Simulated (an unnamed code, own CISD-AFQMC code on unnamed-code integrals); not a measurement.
HClOSi, SMILES `O[Si]Cl` (lower singlet; H–O–Si–Cl torsion 0°) (charge 0, multiplicity 1). This singlet lies 2.64 eV below the relaxed triplet at the level frozen-core CCSD(T)/cc-pVTZ // PBE0-D3(BJ)/def2-TZVP (unnamed code).

Cartesian coordinates (Å):
SMILES: O[Si]Cl
```xyz
4

O     -1.0604     0.2034    -0.0030
Si     0.3377     1.0546    -0.0014
Cl     1.7659    -0.4988     0.0056
H     -1.0432    -0.7593    -0.0011
```
Charge 0, multiplicity 1.

Frozen-core correlation energies in cc-pVDZ at a geometry from PBE0-D3(BJ)/def2-TZVP, on an HF energy of -823.94868 Ha (<S^2> = 0.00). Wave-function levels are from the unnamed code, the walk from an own CISD-AFQMC code on the unnamed code integrals (time step 0.005/Ha, trial state from CCSD amplitudes, largest double 0.09).

```tsv
level	correlation energy (mHa)
MP2	-400.7
CCSD	-426.9
CCSD(T)	-437.6
CCSDT(Q)	-439.5
```

Question: What correlation energy does phaseless AFQMC give, and where does it lie among these levels?

Answer: -440.1 ± 0.4 mHa (one standard error). AFQMC minus each level: MP2 -39.4 mHa, CCSD -13.2 mHa, CCSD(T) -2.5 mHa, CCSDT(Q) -0.6 mHa.
